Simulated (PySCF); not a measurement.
Gas-phase reaction: 2 TiCl4.NH3 + Cl2 → 2 TiCl4 + 2 HCl + 2 NH2

Energies from PySCF, thermal terms from the rigid-rotor harmonic-oscillator model, ideal gas at 1 bar. † marks an energy on the PBE0/def2-TZVP geometry and frequencies; other levels use their own. MP2 freezes the core. 6-31G* has spherical d functions here. Open shells (unrestricted): NH2 (multiplicity 2); the rest are closed-shell singlets. B3LYP is the form with VWN-RPA correlation. Adducts (TiCl4.NH3) have no counterpoise correction, and HF, PBE, BLYP, B3LYP and PBE0 lack dispersion. TiCl4.NH3: computed as isolated molecules; such fragments, hydroxides, amides, oligomers or adducts are transient or little studied in the gas. MP2 isn't extrapolated to the basis-set limit; its ΔH°(298 K) is 408.3 kJ in def2-SVP and 411.4 kJ in def2-TZVPP. The harmonic model lacks anharmonicity and excited electronic states, which grow with temperature; levels with a mode under 35 cm⁻¹ are left out. Soft modes under 120 cm⁻¹ make the harmonic entropy rough for TiCl4.NH3, TiCl4.

```tsv
level	ΔE electronic, kJ	ΔH°(298 K), kJ	ΔS°(298 K), J/K	ΔG°(800 K), kJ
B3LYP/6-31G*	467	406	426	66
BLYP/def2-TZVP†	394	336	423	-1
HF/6-31G*	312	247	433	-101
HF/def2-TZVP†	248	190	423	-147
MP2/def2-TZVPP†	470	411	423	74
PBE/def2-TZVP†	458	399	423	62
PBE0/def2-SVP†	475	417	423	79
r2SCAN/def2-TZVP†	437	379	423	42
ωB97M-V/def2-TZVP†	479	420	423	83
ωB97X-V/def2-TZVP†	466	408	423	71
```
ΔH° is lowest at HF/def2-TZVP† and highest at ωB97M-V/def2-TZVP†. No reference value is set beside these.
